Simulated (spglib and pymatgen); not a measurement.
Consider the following.

```xyz
21
Lattice="8.9568 0.0000 0.0000 -4.4784 7.7568 0.0000 0.0000 0.0000 3.5373" Properties=species:S:1:pos:R:3 pbc="T T T"
Sc     4.4784     2.5856     0.0000
Sc     0.0000     0.0000     1.7687
Co     6.7216     0.3276     0.0000
Co     1.4013     1.7719     0.0000
Co     5.3123     5.6573     0.0000
Co     1.9275     4.2347     0.0000
Co    -1.7748     3.9702     0.0000
Co    -0.1527     7.3087     0.0000
Co     3.6687     4.7420     1.7687
Co     6.7507     2.2086     1.7687
Co     3.0158     0.8062     1.7687
Co     1.5003     6.1956     1.7687
Co     0.1370     3.3597     1.7687
Co    -1.6373     5.9583     1.7687
P      3.1429     6.0808     0.0000
P     -0.7837     1.9945     0.0000
P     -2.3592     7.4383     0.0000
P      2.3458     2.9005     1.7687
P      5.8174     4.2750     1.7687
P      5.2720     0.5812     1.7687
P      0.0000     5.1712     0.0000
```

Find the space group, the conventional cell and the occupied Wyckoff positions.

Hexagonal, point group -6, Pearson symbol hP21; the primitive cell holds 21 atoms. Sites, in one of the equivalent choices of origin:

Space group P-6 (No. 174); a = b = 8.957 Å, c = 3.537 Å, α = β = 90.00°, γ = 120.00°

```tsv
atom	site	symmetry	x	y	z
Sc	1e	-6..	0.6667	0.3333	0.0000
Sc	1b	-6..	0.0000	0.0000	0.5000
Co	3j	m..	0.2707	0.2284	0.0000
Co	3j	m..	0.0578	0.5118	0.0000
Co	3k	m..	0.3887	0.1039	0.5000
Co	3k	m..	0.2319	0.4331	0.5000
P	3j	m..	0.0411	0.2571	0.0000
P	3k	m..	0.6261	0.0749	0.5000
P	1c	-6..	0.3333	0.6667	0.0000
```

Structure: Materials Project mp-1191428, relaxed with DFT. By spglib and pymatgen, symprec 0.01 Å.
